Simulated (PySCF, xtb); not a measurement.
C₂H₄ClFSi₂, SMILES F[Si@H](C#C[SiH3])Cl.

xtb with GFN2-xTB at its own geometry gives an orbital gap of 4.62 eV and a dipole moment of 2.53 D.

Geometry optimised at PBE-D3(BJ)/def2-SVP. The structure was generated by enumeration; whether it is a known compound was not checked.

Question: What does PBE/def2-TZVP run with PySCF give? (An estimate is asked for; the answer gives what the named calculation found.)

Answer: gap 5.06 eV (levels -7.43 and -2.37 eV), dipole 2.04 D.
